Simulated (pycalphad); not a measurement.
An equivalent pycalphad script:

```python
from pycalphad import Database, equilibrium, calculate, variables as v
import numpy as np
db = Database('COST507.tdb')
comps = ['ZR', 'SN', 'VA']
phases = ['BCC_A2', 'BCT_A5', 'HCP_A3', 'LIQUID', 'OMEGA', 'SN2ZR', 'SN3ZR5', 'SNZR4']
eq = equilibrium(db, comps, phases, {v.X('SN'): 0.369, v.T: np.arange(2000, 499, -40), v.P: 101325, v.N: 1}, output=['HM', 'SM'])
```

All values are pycalphad results on the COST 507 light-alloy database (1999) (1 atm), not direct measurements. These are 1990s assessments: newer ones move some temperatures and phases. Phase fractions are per mole of atoms. Diffusion is slow at the low end, where real alloys seldom reach equilibrium.

Results at three of the temperatures:

```
T = 1760.00 K, P = 101325 Pa, N = 1 mol of atoms
G = -211927 J/mol, H = -37061 J/mol, S = 99.36 J/(mol K)  (SER reference)
chemical potentials (J/mol): Zr -126702, Sn -357663
phase             fraction      x(Zr)      x(Sn)
SN3ZR5              0.9748     0.6250     0.3750
BCC_A2              0.0252     0.8630     0.1370
```

```
T = 1440.00 K, P = 101325 Pa, N = 1 mol of atoms
G = -181341 J/mol, H = -49354 J/mol, S = 91.66 J/(mol K)  (SER reference)
chemical potentials (J/mol): Zr -95343, Sn -328401
phase             fraction      x(Zr)      x(Sn)
SN3ZR5              0.9657     0.6250     0.3750
SNZR4               0.0343     0.8000     0.2000
```

```
T = 960.00 K, P = 101325 Pa, N = 1 mol of atoms
G = -140460 J/mol, H = -65614 J/mol, S = 77.96 J/(mol K)  (SER reference)
chemical potentials (J/mol): Zr -57091, Sn -283024
phase             fraction      x(Zr)      x(Sn)
SN3ZR5              0.9657     0.6250     0.3750
SNZR4               0.0343     0.8000     0.2000
```

Changes of the phase set, refined by bisection:

| T (K) | phases above | phases below |
|---|---|---|
| 1868.6 | LIQUID + SN3ZR5 | BCC_A2 + SN3ZR5 |
| 1595.5 | BCC_A2 + SN3ZR5 | SN3ZR5 + SNZR4 |

Database names, with the compositions (at.%) that they take in these runs: SN3ZR5: Zr 62 Sn 37; SNZR4: Zr 80 Sn 20. BCC_A2 is bcc.
